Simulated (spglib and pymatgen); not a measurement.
Sr₂TiFeO₆ in Fm-3m

Space group Fm-3m (No. 225); a = b = c = 7.8827 Å, α = β = γ = 90.00°

```csv
atom,site,symmetry,x,y,z
Sr,8c,-43m,0.2500,0.2500,0.2500
Ti,4b,m-3m,0.5000,0.5000,0.5000
Fe,4a,m-3m,0.0000,0.0000,0.0000
O,24e,4m.m,0.0000,0.0000,0.2513
```

Problem. Decompose the zone-centre vibrations into irreducible representations and say which are IR or Raman active.

Solution. Point group m-3m, 10 atoms in the primitive cell, 30 modes. Γ = A1g + Eg + T1g + 2T2g + 5T1u + T2u. Acoustic: T1u. IR active: 4T1u. Raman active: A1g + Eg + 2T2g. Silent: T1g + T2u. (Labels as in phonopy's character tables, standard setting.)

Coordinates from mp-1094048 of the Materials Project (computed, not measured). (spglib and pymatgen; tolerance 0.01 Å.)
